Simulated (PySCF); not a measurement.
## From computed data to an observable: chemical shift, span and skew from a shielding tensor

Zn(SMe)(SiH3) (CH₆SSiZn), SMILES [SiH3][Zn][S]C. Atoms are numbered in the order given.

```xyz
10

Zn     0.2779     0.1104     0.1364
S     -0.1887    -0.5405    -1.8915
C     -1.9589    -0.9519    -1.6690
H     -2.1090    -1.7579    -0.9356
H     -2.3359    -1.3050    -2.6395
H     -2.5552    -0.0758    -1.3743
Si     0.7699     0.8061     2.3290
H      0.1746    -0.1177     3.3444
H      0.2369     2.1753     2.6100
H      2.2450     0.8439     2.5750
```
Charge 0, spin multiplicity 1.

The structure is a stationary point at ωB97X-D3(BJ)/def2-SVP. The structure was generated by enumeration; whether it is a known compound was not checked. One conformer was computed; it need not be the lowest.

GIAO shieldings from PBE0/pcSseg-1 run with PySCF, non-relativistic, no solvent. The symmetric part of the tensor of C3 has the principal values 166.0, 170.4, 190.4 ppm. The same nucleus in TMS has σ = 186.3 ppm at this level (PySCF, at its B3LYP-D3(BJ)/def2-TZVP geometry).

Work out the isotropic shielding, the ¹³C shift against TMS, the span and the skew.


σ(iso) = (σ11 + σ22 + σ33)/3 = 175.6 ppm. δ = σ(ref) − σ(iso) = 186.3 − (175.6) = 10.7 ppm.
Span Ω = σ33 − σ11 = 24.4 ppm. Skew κ = 3(σ(iso) − σ22)/Ω = 0.64. Tumbling in solution averages the tensor to δ; in a static solid the shielding alone would spread this spin-1/2 line over Ω.
